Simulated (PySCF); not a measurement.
Gas-phase reaction: SnF2 + 4 H → SnH3F + HF

Energies from PySCF, thermal terms from the rigid-rotor harmonic-oscillator model, ideal gas at 1 bar. † marks an energy on the PBE0/def2-TZVP geometry and frequencies; other levels use their own. Open shells (unrestricted): H (multiplicity 2); the rest are closed-shell singlets. Sn: scalar-relativistic def2 core potential, no spin-orbit coupling. SnH3F: computed as isolated molecules; such fragments, hydroxides, amides, oligomers or adducts are transient or little studied in the gas.

PBE0/def2-TZVP gives ΔH°(298 K) = -740 kJ.

Question: What do PBE0/def2-SVP†, r2SCAN/def2-TZVP†, LDA/def2-TZVP† give?

Answer: PBE0/def2-SVP†: -737 kJ; r2SCAN/def2-TZVP†: -746 kJ; LDA/def2-TZVP†: -828 kJ. For scale, ΔH°(298 K) is -740 kJ at this level, -765 kJ at ωB97M-V/def2-TZVP†, and runs from -828 to -584 kJ over the 18 levels computed († marks an energy on the PBE0/def2-TZVP geometry).
